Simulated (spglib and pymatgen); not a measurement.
**GdTlPd in P-62m**

```cif
data_Gd3Pd3Tl3
_chemical_formula_sum 'Gd3 Tl3 Pd3'
_space_group_name_H-M_alt 'P-62m'
_space_group_IT_number 189
_space_group_name_Hall 'P -6 -2'
_cell_length_a 7.81016
_cell_length_b 7.81016
_cell_length_c 3.85929
_cell_angle_alpha 90.000
_cell_angle_beta 90.000
_cell_angle_gamma 120.000
loop_
_atom_site_label
_atom_site_type_symbol
_atom_site_symmetry_multiplicity
_atom_site_Wyckoff_symbol
_atom_site_fract_x
_atom_site_fract_y
_atom_site_fract_z
_atom_site_occupancy
Gd1 Gd 3 g 0.40361 0.40361 0.50000 1
Tl1 Tl 3 f 0.00000 0.26439 0.00000 1
Pd1 Pd 2 c 0.33333 0.66667 0.00000 1
Pd2 Pd 1 b 0.00000 0.00000 0.50000 1
```

Question: Describe the stacking of atomic layers parallel to (101) and the surface mesh of an ideal cut.

Answer: Surface mesh 7.810 Å × 8.712 Å, angle 116.6°, area 60.82 Å². The stacking repeats (up to a lateral shift) every 3.352 Å. Layers (atoms within 0.1 Å grouped), per mesh:

```
layer  height (Å)  atoms  gap to next (Å)
-----  ----------  -----  ---------------
1            0.00     Tl             0.23
2            0.23     Pd             0.56
3            0.79  Gd Pd             0.56
4            1.35     Pd             0.23
5            1.58     Tl             0.56
6            2.14     Gd             0.32
7            2.47     Tl             0.32
8            2.79     Gd             0.56
```

Coordinates from mp-30692 of the Materials Project (computed, not measured). (spglib and pymatgen; tolerance 0.01 Å.)
